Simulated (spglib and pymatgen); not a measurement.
## La$_{2}$Be$_{2}$O$_{5}$: one structure

Given:

```
La2Be2O5
1.0
    3.79742    -3.69137     0.00000
    3.79742     3.69137     0.00000
   -0.13954     0.00000     7.45661
La Be O
4 4 10
Direct
  0.72815   0.79981   0.30596
  0.27185   0.20019   0.69404
  0.20019   0.27185   0.19404
  0.79981   0.72815   0.80596
  0.25202   0.68762   0.53013
  0.74798   0.31238   0.46987
  0.31238   0.74798   0.96987
  0.68762   0.25202   0.03013
  0.24704   0.75296   0.75000
  0.75296   0.24704   0.25000
  0.50000   0.50000   0.50000
  0.50000   0.50000   0.00000
  0.05626   0.74384   0.08400
  0.94374   0.25616   0.91600
  0.25616   0.94374   0.41600
  0.74384   0.05626   0.58400
  0.00000   0.50000   0.50000
  0.50000   0.00000   0.00000
```

Find the space group, the conventional cell and the occupied Wyckoff positions.

Monoclinic, point group 2/m, Pearson symbol mS36; the primitive cell holds 18 atoms. Sites, in one of the equivalent choices of origin:

Space group C2/c (No. 15); a = 7.5948 Å, b = 7.3827 Å, c = 7.4579 Å, α = γ = 90.00°, β = 91.07°

```json
[
 {"atom": "La", "site": "8f", "symmetry": "1", "x": "0.2360", "y": "0.0358", "z": "0.1940"},
 {"atom": "Be", "site": "8f", "symmetry": "1", "x": "0.0302", "y": "0.2822", "z": "0.4699"},
 {"atom": "O", "site": "4e", "symmetry": "2", "x": "0.0000", "y": "0.2470", "z": "0.2500"},
 {"atom": "O", "site": "4b", "symmetry": "-1", "x": "0.0000", "y": "0.5000", "z": "0.0000"},
 {"atom": "O", "site": "8f", "symmetry": "1", "x": "0.4000", "y": "0.3438", "z": "0.0840"},
 {"atom": "O", "site": "4d", "symmetry": "-1", "x": "0.2500", "y": "0.2500", "z": "0.5000"}
]
```

Structure: Materials Project mp-28072, relaxed with DFT. Worked out with spglib and pymatgen to 0.01 Å.
